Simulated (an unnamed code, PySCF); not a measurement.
Torsion H5–C1–O2–Pb3 in CH4O2Pb (SMILES C[O][Pb][OH]); at each angle all else is relaxed with GFN2-xTB, and the levels are single points there.
Geometry at 120° (charge 0, multiplicity 1):
```xyz
8

C     -1.38862     0.13834     0.45466
O     -0.37176     0.88584     1.02302
Pb     0.23701     2.72396     1.79389
O     -1.42919     4.01255     1.63838
H     -1.07845    -0.21996    -0.53550
H     -2.31536     0.71466     0.33803
H     -1.60291    -0.73631     1.08241
H     -2.29634     3.82613     1.29197
```

On the grid 0° to 120°, 60° is the highest and 120° the lowest point at MP2/CBS(def2-TZVPP, def2-QZVPP) + ΔCCSD(T)/def2-SVP.

Codes used: unnamed code; PySCF for the dispersion terms. Each number belongs to the level named beside it. In def2 rows elements past Kr take small-core potentials, without spin–orbit coupling.

Q: Estimate the energy at 60° less that at 120° that r2SCAN-D3(BJ)/def2-TZVPP returns for this input.

A: 11 meV
